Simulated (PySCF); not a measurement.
Members of the series CXY, Y = H; each row names its spin state. All species are isolated molecules in the gas phase. One relaxed conformer stands for each flexible species; it need not be the lowest. Strings in code marks are SMILES.

Quantity: adiabatic spin-state energy, in kcal/mol. HF references are unrestricted for open shells and restricted for singlets.

Level 1: B3LYP/6-31G* // PBE0-D3(BJ)/def2-TZVP (PySCF)
Level 2: M06-2X/6-31G* // PBE0-D3(BJ)/def2-TZVP (PySCF)
Level 3: PBE/6-31G* // PBE0-D3(BJ)/def2-TZVP (PySCF)
Level 4: frozen-core MP2/6-31G* // PBE0-D3(BJ)/def2-TZVP (PySCF)

```csv
species,level 2,level 3,level 4
`[CH]S`: multiplicity 3 minus multiplicity 1,12.7,13.8,10.3
`[CH]N`: multiplicity 3 minus multiplicity 1,32.7,30.1,30.1
`[CH]O`: multiplicity 3 minus multiplicity 1,19.1,16.9,15.8
```

Problem. What does level 1 give for each?

Solution. 
- `[CH]S`: multiplicity 3 minus multiplicity 1: 13.5
- `[CH]N`: multiplicity 3 minus multiplicity 1: 31.3
- `[CH]O`: multiplicity 3 minus multiplicity 1: 18.2
